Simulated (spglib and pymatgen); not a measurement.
```yaml
crystal:
  lattice:
    - [-3.05630, 3.05630, 3.88883]
    - [3.05630, -3.05630, 3.88883]
    - [3.05630, 3.05630, -3.88883]
  atoms:
    - { symbol: Cs, position: [0.75000, 0.75000, 0.00000] }
    - { symbol: Cs, position: [0.25000, 0.25000, 0.00000] }
    - { symbol: H, position: [0.50000, 0.00000, 0.50000] }
    - { symbol: H, position: [0.00000, 0.50000, 0.50000] }
    - { symbol: F, position: [0.36801, 0.86801, 0.23602] }
    - { symbol: F, position: [0.63199, 0.13199, 0.76398] }
    - { symbol: F, position: [0.86801, 0.63199, 0.50000] }
    - { symbol: F, position: [0.13199, 0.36801, 0.50000] }
```

**Question.** Give the reciprocal lattice vectors (with 2π) and the volume of the Brillouin zone.

**Answer.** rows in 1/Å:
```
0.0000  1.0279  0.8079
1.0279  0.0000  0.8079
1.0279  1.0279  0.0000
```

Zone volume 1.707 Å⁻³.

**Question.** How many irreducible k-points remain of a Γ-centred 8×8×8 mesh, with time reversal?

**Answer.** 59 of 512.

Structure: Materials Project mp-24668, relaxed with DFT. Analysis: spglib and pymatgen, 0.01 Å.
